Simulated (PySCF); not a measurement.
Gas-phase reaction: Sn(OH)2 + 2 HO2 = SnO2 + 2 H2O2

Energies from PySCF, thermal terms from the rigid-rotor harmonic-oscillator model, ideal gas at 1 bar. S°(298 K) at PBE0/def2-TZVP differs from the NASA 1993 table for H2O2 (-8 J/mol/K); whether the harmonic model or the table's entry is off was not settled. † marks an energy on the PBE0/def2-TZVP geometry and frequencies; other levels use their own. MP2 and CCSD(T) freeze the core. Open shells (unrestricted): HO2 (multiplicity 2); the rest are closed-shell singlets. B3LYP is the form with VWN-RPA correlation. Sn: scalar-relativistic def2 core potential, no spin-orbit coupling. No R ln 2 is added for the mirror-image form of H2O2. Sn(OH)2, SnO2: computed as isolated molecules; such fragments, hydroxides, amides, oligomers or adducts are transient or little studied in the gas. MP2 isn't extrapolated to the basis-set limit; its ΔH°(298 K) is 99.2 kJ in def2-SVP and 48.8 kJ in def2-TZVPP. CCSD(T) isn't extrapolated to the basis-set limit; its ΔH°(298 K) is 169.7 kJ in def2-SVP and 125.2 kJ in def2-TZVPP. The harmonic model lacks anharmonicity and excited electronic states, which grow with temperature; levels with a mode under 35 cm⁻¹ are left out. Internal rotation in Sn(OH)2, H2O2 is treated as a harmonic vibration of one conformer, which makes the entropy rough. Warning, large T1 diagnostic: SnO2 (CCSD(T)/def2-TZVPP†).

| level | ΔE electronic, kJ | ΔH°(298 K), kJ | ΔS°(298 K), J/K | ΔG°(1400 K), kJ |
|---|---|---|---|---|
| B3LYP/def2-TZVP† | 163 | 174 | -43 | 237 |
| CCSD(T)/def2-TZVPP† | 115 | 125 | -43 | 189 |
| HF/def2-TZVP† | 370 | 380 | -43 | 444 |
| M06-2X/def2-TZVP† | 164 | 174 | -43 | 238 |
| MP2/def2-TZVPP† | 38 | 49 | -43 | 112 |
| PBE/def2-TZVP† | 122 | 132 | -43 | 196 |
| PBE0/def2-TZVP | 170 | 181 | -43 | 244 |
| r2SCAN/def2-TZVP† | 154 | 164 | -43 | 228 |
| LDA/def2-TZVP† | 102 | 113 | -43 | 176 |
| ωB97M-V/def2-TZVP† | 168 | 179 | -43 | 242 |
| ωB97X-V/def2-TZVP† | 175 | 186 | -43 | 249 |
ΔH° is lowest at MP2/def2-TZVPP† and highest at HF/def2-TZVP†. No reference value is set beside these.
